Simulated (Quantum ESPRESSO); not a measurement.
Field gradients of CsLuS2 from PBE PAW (JTH datasets; density from pw.x of a modified build of Quantum ESPRESSO, gradients reconstructed from it by a script), 22.5 Ha, k-mesh 7×7×7 through Γ:

```yaml
crystal:
  lattice:
    - [1.99401, 1.15125, 8.04513]
    - [-1.99401, 1.15125, 8.04513]
    - [0.00000, -2.30249, 8.04513]
  atoms:
    - { symbol: Cs, position: [0.00000, 0.00000, 0.00000] }
    - { symbol: Lu, position: [0.50000, 0.50000, 0.50000] }
    - { symbol: S, position: [0.77409, 0.77409, 0.77409] }
    - { symbol: S, position: [0.22591, 0.22591, 0.22591] }
```
The geometry is a computed Materials Project entry, not a measured one. It is CsLuS2 in R-3m; whether this form has been observed was not checked. Stability against distortions was not tested. Forces on the atoms reach 0.33 eV/Å at this level. The run has no spin polarisation.

Vzz is the sum of three terms, each taken along its main axis: the smooth valence density, the ions (nucleus and frozen core) with the augmentation charges of all other spheres, and the all-electron minus smooth density in the atom's own sphere. The split hangs on the datasets.  Cores are frozen. Against all-electron runs on small test molecules, this scheme's |Vzz| missed by −3 % on S. Cs, Lu had no test against all-electron runs. Spin–orbit coupling is left out, a limit on Cs, Lu.

```tsv
site	smooth valence density	ions and other spheres	own sphere	Vzz (a.u.)
Cs (atom 1)	-0.106	0.099	[?]	[?]
Lu (atom 2)	0.163	-0.164	[?]	[?]
S (atoms 3, 4)	0.040	-0.041	[?]	[?]
```

Q: Fill in the missing entries.

A: 
- Cs (atom 1), own sphere: -1.840
- Cs (atom 1), Vzz (a.u.): -1.847
- Lu (atom 2), own sphere: 0.513
- Lu (atom 2), Vzz (a.u.): 0.513
- S (atoms 3, 4), own sphere: -0.037
- S (atoms 3, 4), Vzz (a.u.): -0.038
